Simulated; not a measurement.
Species: SiF, charge 0, doublet. SiF (SMILES F[Si], doublet).
B3LYP-D3(BJ)/def2-TZVP minimum from the program:
```xyz
2

Si     0.0000     0.0000    -0.6335
F      0.0000     0.0000     0.9854
```
Charge 0, spin multiplicity 2.

Total energies in hartree. UHF or UKS for unpaired electrons; spin-orbit terms are left out. Cores are frozen in correlated methods. No relativity.

```tsv
species	HF/cc-pV(T+d)Z	CCSD(T)/cc-pV(T+d)Z	HF/cc-pV(Q+d)Z	CCSD(T)/cc-pV(Q+d)Z	CCSDT(Q)/cc-pV(Q+d)Z
1: SiF (SMILES [Si]F, doublet)	-388.41703	-388.76883	-388.43036	-388.81078	-388.81175
2: Si (triplet)	-288.85649	-288.93344	-288.85845	-288.93781	-288.93861
3: F (doublet)	-99.40552	-99.62036	-99.41377	-99.65026	-99.65054
```

Task: Work out the atomisation energy (electronic, to ground-state atoms) in kcal/mol: take Hartree-Fock from cc-pV(Q+d)Z, extrapolate the CCSD(T) correlation energy as X^-3 (X = 3, 4), and add CCSDT(Q) - CCSD(T) in cc-pV(Q+d)Z. 1 hartree = 627.51 kcal/mol.

Result: 
Species 1: correlation (64·(-0.38042) - 27·(-0.35180))/37 = -0.40130; step -0.00097; E1 = -388.43036 + (-0.40130) + (-0.00097) = -388.83263
Species 2: correlation (64·(-0.07936) - 27·(-0.07695))/37 = -0.08112; step -0.00080; E2 = -288.85845 + (-0.08112) + (-0.00080) = -288.94037
Species 3: correlation (64·(-0.23649) - 27·(-0.21484))/37 = -0.25229; step -0.00028; E3 = -99.41377 + (-0.25229) + (-0.00028) = -99.66634
-1·E1 +1·E2 +1·E3 = 0.22592 hartree = 141.8 kcal/mol.
